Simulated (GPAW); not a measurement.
Consider rock-salt (TiN)1-x(ZrN)x, x = 0.125.

```cif
data_structure
_symmetry_space_group_name_H-M 'P 1'
_symmetry_Int_Tables_number 1
_cell_length_a 6.0560
_cell_length_b 6.0560
_cell_length_c 6.0560
_cell_angle_alpha 60.000
_cell_angle_beta 60.000
_cell_angle_gamma 60.000
_cell_volume 157.05
loop_
_atom_site_label
_atom_site_type_symbol
_atom_site_fract_x
_atom_site_fract_y
_atom_site_fract_z
_atom_site_occupancy
Ti1 Ti 0.99974 0.00005 0.00040 1
N2 N 0.75570 0.25616 0.24463 1
Ti3 Ti 0.00011 0.99960 0.50012 1
N4 N 0.74994 0.25003 0.75062 1
Ti5 Ti 0.99977 0.50002 0.00044 1
N6 N 0.75547 0.74453 0.24490 1
Ti7 Ti 0.99938 0.49947 0.50044 1
N8 N 0.75575 0.74445 0.75602 1
Ti9 Ti 0.50024 0.00066 0.00074 1
N10 N 0.24427 0.25588 0.24472 1
Zr11 Zr 0.49981 0.00038 0.50069 1
N12 N 0.24381 0.25602 0.75645 1
Ti13 Ti 0.49973 0.50076 0.00044 1
N14 N 0.24969 0.75009 0.25059 1
Ti15 Ti 0.49953 0.50040 0.50063 1
N16 N 0.24407 0.74473 0.75626 1
```

Absorber: atom 2, with 1 Ti at 2.09 Å, 4 Ti at 2.14 Å and 1 Zr at 2.19 Å (distorted octahedral). Method: GPAW, PBE, excited-electron core hole (neutral cell), 16-atom cell with 6.1 Å between holes, 6×6×6 k points, dipole transitions, Gaussian full width 0.9 eV up to 4 eV, rising linearly to 3.5 eV at 25 eV.

Q: What does the N K edge look like?

Main maxima up to 24 eV above the zero (height): 1.7 eV (2.10), 3.8 eV (1.51), 7.3 eV (1.19), 12.0 eV (1.57) and 17.4 eV (0.60). A K edge sees empty p states; the first features are N p mixed into the empty d states of the Ti and Zr neighbours, and the broad ones above probably into the cations' higher empty bands. The total-energy difference is 405.33 eV. One term is added: -7.82 eV, since the hole is spin-paired here and a spin-polarised one costs that much less in the free atom (computed apart). The photon energy is then 397.51 eV. The functional leaves an error of a few eV in such absolute values.

The N K spectrum (energy from the lowest empty level; intensity scaled to a mean of 1 over the first 20 eV):

```csv
E (eV),isotropic,ε ∥ x,ε ∥ z
-2.0,0.00,0.00,0.00
-1.0,0.01,0.01,0.01
0.0,0.68,0.61,0.83
1.0,1.53,1.49,1.62
2.0,1.97,2.38,1.16
3.0,1.43,1.72,0.84
4.0,1.47,1.69,1.04
5.0,0.76,1.04,0.21
6.0,0.67,0.23,1.57
7.0,1.14,0.67,2.10
8.0,1.02,0.92,1.21
9.0,0.88,0.86,0.90
10.0,1.11,1.13,1.06
11.0,1.38,1.47,1.18
12.0,1.57,1.70,1.32
13.0,1.24,1.30,1.12
14.0,0.66,0.60,0.77
15.0,0.42,0.36,0.55
16.0,0.47,0.47,0.48
17.0,0.58,0.63,0.49
18.0,0.56,0.61,0.48
19.0,0.45,0.46,0.43
20.0,0.37,0.36,0.40
21.0,0.33,0.32,0.36
22.0,0.32,0.32,0.32
23.0,0.34,0.35,0.33
24.0,0.42,0.43,0.42
25.0,0.59,0.57,0.62
26.0,0.80,0.77,0.87
27.0,0.99,0.98,1.02
28.0,1.11,1.14,1.07
29.0,1.21,1.26,1.11
```

The holes are only 6.1 Å apart, so the shape is probably not converged with cell size; no larger cell was run here. Lifetime broadening is put in by hand, and intensities beyond about 20 eV depend on it and on the partial waves; weight that the partial waves miss at high energy is lost.

Measured cost of this study's runs, whether or not they are used above (GPAW, PBE, ZrTi7N8, 16 atoms, k-mesh 4×4×4, cutoff 500 eV), all on 4 MPI ranks of Arm Neoverse V2, shared host:

| run | spectrum's k-mesh | empty bands | core hole | wall time |
| --- | --- | --- | --- | --- |
| SCF | – | – | – | 1.8 min |
| core-level spectrum | 6×6×6 | 122 | XCH | 8.9 min |

[Banner, clock and machine lines of the logs are left out without a mark of their own.]

[Logs are printed without paths, hosts, clocks, repeated set-up lines and the standing remarks that a program may print on its own settings, such as how far it seeks lower states.]

[Hosts, paths, dates, database ids (printed as entryN), source tags and the programs' standing remarks are cut or masked in the printed files.]

[Lists of maxima count a maximum above −3 eV only where it reaches 4 % of the highest in the window and stands out from its surroundings by 2 % of it (1.5 % where it reaches 55 %); shoulders and weaker maxima are passed over, and of the rest the first, up to two pre-edge ones and the few strongest are named.]
